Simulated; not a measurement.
# Al(100) / 3 layers Au(100) / Al(100): resistance against film thickness

How does the resistance across the layers grow with the film in Al(100) / 3 layers Au(100) / Al(100)?

Method: plane-wave DFT, PBEsol, PAW files; ballistic transport by layer matching (Landauer), zero bias; PAW set soft_1.

**1. The starting structure**

The cell holds 12 atoms: 9 Al and 3 Au. Its edges and angles: a = 2.862 Å, b = 2.862 Å, c = 24.425 Å, α = 90.0°, β = 90.0°, γ = 90.0°. It derives from Al and Au. Regions: lead, 9 atoms (9 Al); films, 3 atoms (3 Au). The structure is stacked along c, and the current runs across the ab planes.

**2. With 3 layers**

The film is laid into the lead at the lead's in-plane lattice, and the cell closes on the lead's own image. The mesh across the current, 26×26, is finer than the density's, because channels open and close sharply across the zone. Energies from -1 to 1 eV in steps of 0.036 eV cover the slope of the Fermi function at 300 K, so the program can form a conductance.

The input, input.yaml:

```yaml
crystal:
  lattice:
    - [2.862347037, 0.0, 0.0]
    - [0.0, 2.862347037, 0.0]
    - [0.0, 0.0, 24.4251018061]
  atoms:
    - { symbol: Al, position: [0.0, 0.0, 0.0414324783] }
    - { symbol: Al, position: [0.5, 0.5, 0.1242974348] }
    - { symbol: Al, position: [0.0, 0.0, 0.2071623914] }
    - { symbol: Al, position: [0.5, 0.5, 0.2900273479] }
    - { symbol: Au, position: [0.0, 0.0, 0.3738290581] }
    - { symbol: Au, position: [0.5, 0.5, 0.4585675217] }
    - { symbol: Au, position: [0.0, 0.0, 0.5433059854] }
    - { symbol: Al, position: [0.5, 0.5, 0.6271076955] }
    - { symbol: Al, position: [0.0, 0.0, 0.7099726521] }
    - { symbol: Al, position: [0.5, 0.5, 0.7928376086] }
    - { symbol: Al, position: [0.0, 0.0, 0.8757025652] }
    - { symbol: Al, position: [0.5, 0.5, 0.9585675217] }
kpoints:
  mp_grid: { grid: [13, 13, 1] }
hamiltonian:
  xc: pbesol
  pseudopotentials: { kind: paw, paw: { folder: soft_1 }, xc_functional: pbe }
scf:
  occupations: { method: fermi_dirac, width: 0.1 }
output:
  transmission: { leads: [[0, 1]], kmesh: [26, 26], e_range: [-1.0, 1.0], de: 0.036 }
  write_potential: true
  write_density: true
  volumetric_format: npy
  elf: true
```

The run is started by

```console
dft run input.yaml --threads 4 --pin off --max-ram 8192MiB --backend cpu --events-out ev --progress --plain --runs-dir out
```

Numbers of over 12 decimals in the logs are rounded to 6 here.

The log of the run:

```text
Engine: dft, aarch64-unknown-linux-gnu
Pseudopotentials: kind: paw
Pseudopotential: Al, paw, valence charge 3, recommended cutoff 420 eV (normal), soft_1/Al.paw
Pseudopotential: Au, paw, valence charge 19, recommended cutoff 420 eV (normal), soft_1/Au.paw
Functional definition: PBEsol
  exchange = pbesol_x
  correlation = pbesol_c
Crystal: 12 atoms, lattice volume = 200.116 Å³
Basis set: ecut = 420 eV, 3901 PW (Γ)
Bands: 54, of which v1, the nominal top of the filled ones, is band 42 counted from 1 (41 counted from 0)
Symmetry: 16 space group operations
Space group: P4/mmm (ITA 123), of the structure as read, at distance tolerance 5.8e-5 Å
k-points: 28 of 169
Non-local potential: Al, projectors of the file, l = 0: 2, l = 1: 2, l = 2: 1
Non-local potential: Au, projectors of the file, l = 0: 3, l = 1: 2, l = 2: 2, l = 3: 1
PAW form: soft (Blöchl's): semilocal exchange-correlation on the pseudo side does not see the compensation charge
PAW frozen core: Al, regenerated for the run's functional, and the local potential with it (the file was generated under x = pbe(κ = 0.804, μ = 0.219515), c = pbe(β = 0.066725))
PAW frozen core: Au, regenerated for the run's functional, and the local potential with it (the file was generated under x = pbe(κ = 0.804, μ = 0.219515), c = pbe(β = 0.066725))
PAW one-centre angular grid: Al, 110 points (default); XC on 64 Gauss nodes
PAW one-centre angular grid: Au, 590 points (default); XC on 64 Gauss nodes
Initial density: superposition of atomic densities (chi_scale 0.1, normalization cell, long waves of neutral atoms (reshape's long-wave potential 21.36 eV rms, cloud 2.57 Å wide))
Initial wavefunctions: pseudopotential atomic-orbital guess
Functional: x = pbesol(κ = 0.804, μ = 0.123457), c = pbesol(β = 0.046)
SCF iter   1: F=—  HF=-43772.823014 eV  |F-HF|=—  |Δ(HF+E_count)|=         —  Δρ=2.19e-1  dr2=1.97e3  ethr=3.10e-3  ⟨swp⟩=8.1  Hψ=6734  notcnv=0
preconditioner: auto → Kerker (q_TF=auto, 2.361 Å⁻¹)  [metal: Δε(μ)=0.021 eV  Ē_g=5.942 eV  σ=0.100 eV  W_gap=0.05  n_scr=46 (ndim 8)  ℏωp=20.3 eV  f_vac=0.000  D(μ)=6.72/eV (n_scr^D=54)]
SCF iter   2: F=—  HF=-43753.954627 eV  |F-HF|=—  |Δ(HF+E_count)|=    1.89e1  Δρ=7.80e-2  dr2=3.47e2  ethr=3.10e-3  ⟨swp⟩=3.7  Hψ=3458  notcnv=0  defer=15
SCF iter   3: F=—  HF=-43749.532461 eV  |F-HF|=—  |Δ(HF+E_count)|=    4.42e0  Δρ=2.39e-2  dr2=6.16e1  ethr=3.10e-3  ⟨swp⟩=3.9  Hψ=3205  notcnv=0  defer=24
SCF iter   4: F=—  HF=-43748.343005 eV  |F-HF|=—  |Δ(HF+E_count)|=    1.19e0  Δρ=1.15e-2  dr2=1.25e1  ethr=3.10e-3  ⟨swp⟩=3.9  Hψ=2383  notcnv=0  defer=33
SCF iter   5: F=—  HF=-43748.158275 eV  |F-HF|=—  |Δ(HF+E_count)|=   1.85e-1  Δρ=7.78e-3  dr2=4.37e0  ethr=3.10e-3  ⟨swp⟩=1.4  Hψ=1645  notcnv=0  defer=32
SCF iter   6: F=—  HF=-43748.076057 eV  |F-HF|=—  |Δ(HF+E_count)|=   8.22e-2  Δρ=4.27e-3  dr2=9.64e-1  ethr=3.10e-3  ⟨swp⟩=2.5  Hψ=1882  notcnv=0  defer=34
SCF iter   7: F=—  HF=-43748.050204 eV  |F-HF|=—  |Δ(HF+E_count)|=   2.59e-2  Δρ=1.56e-3  dr2=9.60e-2  ethr=1.15e-3  ⟨swp⟩=2.7  Hψ=1787  notcnv=0  defer=39
SCF iter   8: F=—  HF=-43748.046696 eV  |F-HF|=—  |Δ(HF+E_count)|=   3.51e-3  Δρ=2.62e-4  dr2=2.64e-3  ethr=1.14e-4  ⟨swp⟩=1.2  Hψ=1549  notcnv=0  defer=39
SCF iter   9: F=—  HF=-43748.046727 eV  |F-HF|=—  |Δ(HF+E_count)|=   3.07e-5  Δρ=5.26e-5  dr2=3.16e-5  ethr=3.15e-6  ⟨swp⟩=2.0  Hψ=1776  notcnv=0  defer=40
SCF iter  10: F=—  HF=-43748.046729 eV  |F-HF|=—  |Δ(HF+E_count)|=   2.58e-6  Δρ=1.23e-5  dr2=9.93e-7  ethr=3.77e-8  ⟨swp⟩=2.1  Hψ=2007  notcnv=0  defer=40
SCF iter  11: F=—  HF=-43748.046729 eV  |F-HF|=—  |Δ(HF+E_count)|=   7.73e-8  Δρ=3.78e-6  dr2=1.86e-7  ethr=1.19e-10  ⟨swp⟩=11.9  Hψ=6372  notcnv=0
SCF iter  12: F=-43748.046729 eV  HF=-43748.046729 eV  |F-HF|=1.62e-9  |Δ(HF+E_count)|=   1.07e-8  Δρ=6.47e-7  dr2=2.10e-9  ethr=1.19e-10  ⟨swp⟩=2.0  Hψ=2544  notcnv=0
SCF 1 converged in 12 iterations: F = -43748.046729 eV  dr2 = 2.10e-9
  greatest PAW one-centre occupation: 1.000 electrons in one spin orbital (limit 2), on the Au atom at site 6 (counted from 0), in its partial waves of l = 0
transmission: 349 of 3465 steps passed
transmission: 693 of 3465 steps passed
[...]
transmission: 3465 of 3465 steps passed
SCF converged after 12 iterations
Free energy (F): -43748.046729 eV
Harris-Foulkes:  -43748.046729 eV  (|F-HF|=1.62e-9)
Internal energy: -43747.887807 eV  (E = F + TS)
E sigma→0 (E₀):  -43747.967268 eV
Entropy (-TS):   -0.158923 eV (-13.244 meV/atom)
Fermi energy:    11.140812 eV
--- Per-component energies (eV) ---
  E_band       = -1004.759953
  E_kinetic    = 1934.976828
  E_local      = -63916.167397  (includes V_loc(G=0)·N_el)
  E_nonlocal   = 392.374868
  E_hartree    = 31427.736598
  E_xc         = -979.141792
  E_vxc        = -1047.617171  (∫ρ·V_xc dr)
  E_paw        = -32880.094881  (= ΣΔE_a)
  E_vpaw       = -1223.814232  (= ΣTr[D̂ρ^β])
  E_aug_tail   = 0.004911  (compensation charges beyond the density's cutoff)
  E_ewald      = 20271.322226
  E_core_change = 1.100833  (= ΣΔE_core)
  E_smearing   = -0.158923  (= −TS)
  E_closure    = -0.000000  (closes the sum)
  Σ components = -43748.046729   (vs F -43748.046729, Δ=0.00e0)
--- Band table (eV; the first three rows and the last of 28) ---
  k-point 0: bands = [... 38 lower, 9.2624, 10.5528, 12.7893, 13.9634, 16.4887, 16.7042, 16.7519, 16.8114, ... 8 higher]
  k-point 1: bands = [... 38 lower, 9.7720, 10.6608, 12.9421, 14.0363, 14.6466, 14.9066, 15.3107, 15.9318, ... 8 higher]
  k-point 2: bands = [... 38 lower, 10.5216, 10.9663, 12.5358, 12.7673, 13.2074, 13.4121, 13.8668, 14.2291, ... 8 higher]
  k-point 27: bands = [... 38 lower, 10.4562, 10.4621, 10.5408, 10.7930, 10.8376, 11.1955, 11.2354, 11.3466, ... 8 higher]
--- Transmission ---
  basis      : 69 plane waves across, 33 finite elements along
  points     : 105, standing for a mesh of 26 x 26
  filling    : by the input's occupations and mesh, since the crystals that have channels conduct as metals do. If one of these is a semiconductor, that mesh has misplaced its level
  energies   : 56 from -1.000000 to 0.980000 eV about the Fermi level, 0.036000 eV apart; the leads are filled to 0.000000 eV, and channels, transmission and decay are at 0.008000 eV
  crystal 0  : Al1, at the sites [0, 1], period 2.0240 Å, over 18.22 Å; its Hamiltonian steps by up to 25.1 meV: too much for a lead, lay more layers or, if its atoms are ordered, name the step of that order
    offset         : up to 0.0000 Å between an atom of the period and one for which it stands
    filled         : 23.5 meV under the level at which it is neutral
    channels       : 1.628698e0 a spin
    conductance    : 1.5311e15 S/m² at 300 K; may be off by some 0.0 % by where its bands' edges are placed, 5.4 % from the k-mesh, 0.2 % from the distance to neutral
    slowest decay  : 0.0273 /Å at (0.5000, 0.4615)
  junction   : crystal 0 to crystal 0, -0.70 to 21.70 Å
    transmission   : 5.766821e-1 a spin
    conductance    : 5.3718e14 S/m² at 300 K (5.1357e14 on every other point, 5.3688e14 on every other energy)
    error estimate : 0.1 % from the energy spacing and 0.0 % from band edges of the leads and from resonances (wavevectors taken as independent; lower de), 8.6 % from the k-mesh, 7.8 % from the steps of its leads' Hamiltonians or their offsets (lay more layers), 0.2 % from the distance to neutral
    resistance     : 1.2084e-3 Ω µm² beyond half of each lead's own
```

Wall time 1.9 min (4 threads of Arm Neoverse V1, shared host); peak memory 0.7 GiB; 7 min of CPU time.

In the SCF lines HF is the Harris–Foulkes energy and dr2 the Hartree energy of the density residual, in eV; the loop may stop once dr2 is under the threshold and the program's other checks hold. Hψ counts applications of the Hamiltonian.

This step gave:

```
free energy                                                                : -43748.0467 eV
energy at zero smearing                                                    : -43747.9673 eV
Fermi energy                                                               : 11.14 eV
cell area                                                                  : 8.193 Å²
step of the lead's potential                                               : 25.1 meV
ballistic conductance of the lead                                          : 1.53e15 S/m²
estimated errors of the lead's conductance                                 : 0, 5.4, 0.2 % (band edges, k-mesh, distance from neutral)
lead conductance per cell                                                  : 1.619 G₀
conductance of the junction                                                : 5.37e14 S/m²
junction conductance per cell                                              : 0.5680 G₀
estimated errors of the junction's conductance                             : 0.1, 0, 8.6, 7.8, 0.2 % (energy step, band edges, k-mesh, leads' steps, distance from neutral)
area resistance that the stack adds (contact term taken off, spin by spin) : 1.208 fΩ m²
```

Per spin. The transmission, zone mean by energy, zero at the Fermi level:

```tsv
energy (eV)	transmission, zone mean
-1.000	0.513
-0.964	0.519
-0.892	0.537
-0.856	0.545
-0.820	0.551
-0.784	0.551
-0.748	0.547
-0.676	0.540
-0.640	0.522
-0.568	0.504
-0.532	0.513
-0.460	0.497
-0.424	0.507
-0.352	0.516
-0.316	0.524
-0.244	0.535
-0.208	0.555
-0.136	0.544
-0.100	0.552
-0.028	0.571
0.008	0.577
0.080	0.556
0.116	0.553
0.188	0.589
0.224	0.607
0.296	0.612
0.332	0.614
0.404	0.614
0.440	0.627
0.512	0.628
0.548	0.627
0.620	0.635
0.656	0.644
0.728	0.658
0.764	0.669
0.836	0.673
0.872	0.674
0.944	0.702
0.980	0.707
```

Per spin. Table of open channels, zone mean, lead by energy, zero at the Fermi level:

```tsv
energy (eV)	open channels, zone mean, lead
-1.000	1.54
-0.964	1.56
-0.892	1.58
-0.856	1.58
-0.784	1.55
-0.748	1.58
-0.676	1.56
-0.640	1.55
-0.568	1.55
-0.532	1.54
-0.460	1.52
-0.424	1.53
-0.352	1.54
-0.316	1.55
-0.244	1.56
-0.208	1.61
-0.136	1.55
-0.100	1.57
-0.028	1.63
0.008	1.63
0.080	1.60
0.116	1.61
0.188	1.64
0.224	1.67
0.296	1.73
0.332	1.75
0.404	1.75
0.440	1.79
0.512	1.77
0.548	1.78
0.620	1.77
0.656	1.77
0.728	1.77
0.764	1.77
0.836	1.80
0.872	1.80
0.944	1.85
0.980	1.84
```

Transmission over k1 and k2. At 0.0080 eV from the Fermi level.

Ten even steps from '0' (0.00) to '9' (1.46):
```
07807777656643466567777087
88760665433333333345660678
60666443205100015023446660
67064130600000000060314607
77641100000000000000011467
87643000005666665000003467
97530000366666666630000357
96426003666665666663006246
35300006665544455666000035
06350056654333334566500536
06310066653222223566600136
04300066643211123466600034
03300066543211123456600033
04300066643211123466600034
06310066653222223566600136
06350056654333334566500536
35300006665544455666000035
96426003666665666663006246
97530000366666666630000357
87643000005666665000003467
77641100000000000000011467
67064130600000000060314607
60666443205100015023446660
88760665433333333345660678
07807777656643466567777087
60866789930000000399876680
```
Columns: k1 (b1) from -0.5 to 0.462; rows upwards: k2 (b2) from -0.5 to 0.462.

Open channels over k1 and k2. At 0.0080 eV from the Fermi level.

Values, 12 rows by 16 columns, each cell a mean:
```
2.68 3.32 1.83 1.97 2.00 1.96 1.92 1.92 1.92 1.92 1.92 1.99 2.00 1.82 2.33 3.65
1.85 1.99 2.93 2.41 1.53 1.21 1.00 1.00 1.00 1.00 1.00 1.36 1.76 2.79 2.66 1.73
2.00 2.00 2.04 1.46 1.02 1.23 1.62 1.69 1.69 1.69 1.44 1.16 1.05 1.83 2.01 2.00
2.00 1.95 1.32 1.00 1.49 1.23 1.23 1.23 1.23 1.23 1.23 1.40 1.24 1.00 1.66 2.00
2.00 1.85 1.00 1.26 1.88 1.00 1.00 1.00 1.00 1.00 1.00 1.31 1.83 1.00 1.23 2.00
2.00 1.85 1.00 1.31 1.92 1.00 1.00 1.00 1.00 1.00 1.00 1.31 1.92 1.00 1.23 2.00
2.00 1.85 1.00 1.31 1.92 1.00 1.00 1.00 1.00 1.00 1.00 1.31 1.92 1.00 1.23 2.00
2.00 1.87 1.07 1.12 1.73 1.00 1.00 1.00 1.00 1.00 1.00 1.31 1.54 1.00 1.33 2.00
2.00 2.00 1.59 1.02 1.22 1.46 1.66 1.69 1.69 1.69 1.57 1.41 1.09 1.11 1.88 2.00
2.00 1.86 2.56 2.18 1.09 1.00 1.20 1.23 1.23 1.23 1.11 1.00 1.31 2.64 2.24 1.88
2.59 2.65 2.59 2.11 1.89 1.63 1.38 1.38 1.38 1.38 1.38 1.81 1.96 2.19 2.81 2.46
2.15 3.16 1.78 1.99 2.00 2.00 2.00 2.00 2.00 2.00 2.00 2.00 2.00 1.96 2.20 2.83
```
Columns: k1 (b1) from -0.5 to 0.462; rows upwards: k2 (b2) from -0.5 to 0.462.

Electrostatic potential energy in the ca plane at fractional y = 0.000, with atoms of Al and Au within 0.2 Å of it. With pseudopotentials it is smooth inside the atoms' cores, unlike the true potential.

Values in eV, 5 rows by 16 columns, each cell a mean:
```
  1   1  11  12   1   1  10  13 -17 -31   9  13 -11 -34   6  13
  6   4  11  12   7   4  11  11   5  -1  12  12   7  -3  11  11
 11  10  12  11  11  10  11  11  11  10  12  12  12  10  12  11
  3   0  11  12   3   0  11  12  -2 -13  11  13   1 -16  10  12
  2   4  10  12   2   4  10  13 -20 -34   8  13 -15 -36   4  13
```
Columns run along c (16.0 Å, from fractional 0.00 to 0.66 of the cell; values clipped at the 3rd and 97th percentile), rows up along a (2.9 Å). Atoms in or near the plane, at fractional coordinates: Al at (0.04, 0.00), Al at (0.21, 0.00), Au at (0.37, 0.00), Au at (0.54, 0.00).

Valence density in the ca plane at fractional y = 0.000, with atoms of Al and Au within 0.2 Å of it. It is the smooth field of the valence electrons, not physical close to the nuclei.

Values in units of 1e0 e/Å³, 5 rows by 16 columns, each cell a mean:
```
0.2 0.1 0.2 0.1 0.2 0.1 0.2 0.2 3.4 6.6 0.4 0.1 2.4 7.4 0.6 0.1
0.2 0.2 0.2 0.2 0.2 0.2 0.2 0.2 0.6 1.0 0.2 0.2 0.5 1.1 0.2 0.2
0.2 0.2 0.2 0.2 0.2 0.2 0.2 0.2 0.3 0.3 0.2 0.3 0.2 0.3 0.2 0.2
0.2 0.2 0.2 0.2 0.2 0.2 0.2 0.2 1.2 2.2 0.3 0.2 0.9 2.4 0.3 0.2
0.1 0.1 0.2 0.1 0.1 0.1 0.2 0.2 4.5 8.7 0.4 0.1 3.2 9.7 0.7 0.1
```
Columns run along c (16.0 Å, from fractional 0.00 to 0.66 of the cell), rows up along a (2.9 Å). Atoms in or near the plane, at fractional coordinates: Al at (0.04, 0.00), Al at (0.21, 0.00), Au at (0.37, 0.00), Au at (0.54, 0.00).

ELF in the ca plane at fractional y = 0.000, with atoms of Al and Au within 0.2 Å of it. It is the smooth field of the valence electrons, not physical close to the nuclei.

Values, 5 rows by 16 columns, each cell a mean:
```
0.34 0.25 0.43 0.35 0.35 0.24 0.41 0.27 0.44 0.55 0.22 0.15 0.39 0.57 0.32 0.29
0.60 0.59 0.55 0.52 0.60 0.59 0.56 0.42 0.31 0.32 0.20 0.20 0.25 0.34 0.34 0.50
0.60 0.61 0.59 0.58 0.60 0.61 0.61 0.49 0.27 0.23 0.21 0.21 0.21 0.24 0.37 0.58
0.55 0.50 0.51 0.46 0.55 0.49 0.51 0.37 0.35 0.40 0.21 0.18 0.29 0.41 0.33 0.43
0.28 0.25 0.40 0.32 0.29 0.24 0.37 0.24 0.48 0.62 0.23 0.14 0.42 0.64 0.32 0.25
```
Columns run along c (16.0 Å, from fractional 0.00 to 0.66 of the cell), rows up along a (2.9 Å). Atoms in or near the plane, at fractional coordinates: Al at (0.04, 0.00), Al at (0.21, 0.00), Au at (0.37, 0.00), Au at (0.54, 0.00).

The lead's potential steps by 25 meV from period to period, which the log calls too much for a lead. The program estimates the junction's conductance to 8.6 % from the k-mesh, 0.2 % from the leads' distance from neutral and 7.8 % from their steps.

By hand: 1/G − 1/G_lead = 1/0.5372 − 1/1.531 = 1.21 fΩ m² with G in 10¹⁵ S/m².

**3. With 5 layers, film layers 5**

The stack now holds 5 film layers; the k-mesh follows the cell, and the energies span -0.27 to 0.27 eV.

System of this step: Al(100) / 5 layers Au(100) / Al(100). The cell holds 14 atoms: 9 Al and 5 Au. Its edges and angles: a = 2.862 Å, b = 2.862 Å, c = 28.565 Å, α = 90.0°, β = 90.0°, γ = 90.0°. It derives from Al and Au. Regions: lead, 9 atoms (9 Al); films, 5 atoms (5 Au). The structure is stacked along c, and the current runs across the ab planes.

The input, input.yaml:

```yaml
crystal:
  lattice:
    - [2.862347037, 0.0, 0.0]
    - [0.0, 2.862347037, 0.0]
    - [0.0, 0.0, 28.5645930102]
  atoms:
    - { symbol: Al, position: [0.0, 0.0, 0.0354282135] }
    - { symbol: Al, position: [0.5, 0.5, 0.1062846405] }
    - { symbol: Al, position: [0.0, 0.0, 0.1771410676] }
    - { symbol: Al, position: [0.5, 0.5, 0.2479974946] }
    - { symbol: Au, position: [0.0, 0.0, 0.3196549238] }
    - { symbol: Au, position: [0.5, 0.5, 0.3921133551] }
    - { symbol: Au, position: [0.0, 0.0, 0.4645717865] }
    - { symbol: Au, position: [0.5, 0.5, 0.5370302179] }
    - { symbol: Au, position: [0.0, 0.0, 0.6094886492] }
    - { symbol: Al, position: [0.5, 0.5, 0.6811460784] }
    - { symbol: Al, position: [0.0, 0.0, 0.7520025054] }
    - { symbol: Al, position: [0.5, 0.5, 0.8228589324] }
    - { symbol: Al, position: [0.0, 0.0, 0.8937153595] }
    - { symbol: Al, position: [0.5, 0.5, 0.9645717865] }
kpoints:
  mp_grid: { grid: [13, 13, 1] }
hamiltonian:
  xc: pbesol
  pseudopotentials: { kind: paw, paw: { folder: soft_1 }, xc_functional: pbe }
scf:
  occupations: { method: fermi_dirac, width: 0.1 }
output:
  transmission:
    leads: [[0, 1]]
    kmesh: [26, 26]
    e_range: [-0.27, 0.27]
    de: 0.036
  write_potential: true
  write_density: true
  volumetric_format: npy
```

The log of the run:

```text
[...]
Crystal: 14 atoms, lattice volume = 234.031 Å³
Basis set: ecut = 420 eV, 4587 PW (Γ)
Bands: 75, of which v1, the nominal top of the filled ones, is band 61 counted from 1 (60 counted from 0)
Symmetry: 16 space group operations
[...]
k-points: 28 of 169
[...]
--- Transmission ---
  basis      : 69 plane waves across, 38 finite elements along
  points     : 105, standing for a mesh of 26 x 26
[...]
filled         : 25.2 meV under the level at which it is neutral
    channels       : 1.628698e0 a spin
[...]
slowest decay  : 0.0269 /Å at (0.5000, 0.4615)
  junction   : crystal 0 to crystal 0, -0.70 to 25.84 Å
    transmission   : 4.854453e-1 a spin
[...]
resistance     : 1.5267e-3 Ω µm² beyond half of each lead's own
[key lines of the parts left out:]
SCF converged after 12 iterations
Free energy (F): -69765.749476 eV
Fermi energy:    12.502694 eV
```

Run time: 60 s. Hardware: 4 threads; peak memory 0.91 GiB; 3.8 min of CPU time.

This step gave:

```yaml
free_energy: -69765.7495 eV
energy_at_zero_smearing: -69765.6619 eV
fermi_energy: 12.50 eV
step_of_the_lead_s_potential: 26.3 meV
conductance_of_the_junction: 4.59e14 S/m²
junction_conductance_per_cell: 0.4851 G₀
estimated_errors_of_the_junction_s_conductance: 0.3, 0, 9, 13.4, 0.2 % (energy step, band edges, k-mesh, leads' steps, distance from neutral)
area_resistance_that_the_stack_adds_contact_term_taken_off_spin_by_spin: 1.527 fΩ m²
```

Per spin. Table of transmission, zone mean by energy, zero at the Fermi level:

```tsv
energy (eV)	transmission, zone mean
-0.270	0.437
-0.234	0.440
-0.198	0.458
-0.162	0.462
-0.126	0.463
-0.090	0.464
-0.054	0.489
-0.018	0.488
0.018	0.485
0.054	0.495
0.090	0.473
0.126	0.480
0.162	0.497
0.198	0.501
0.234	0.512
0.270	0.538
```

The conductance of the junction is 4.6e14 S/m², 15 % under the 5.4e14 S/m² of the last finished run, no more than the error estimates, leads' steps apart, of 8.6 and 9 % together.

(Part 1 of 2 ends here.)

[Logs are printed without paths, hosts, clocks, repeated set-up lines and the standing remarks that a program may print on its own settings, such as how far it seeks lower states.]

[Hosts, paths, dates, database ids (printed as entryN), source tags and the programs' standing remarks are cut or masked in the printed files.]
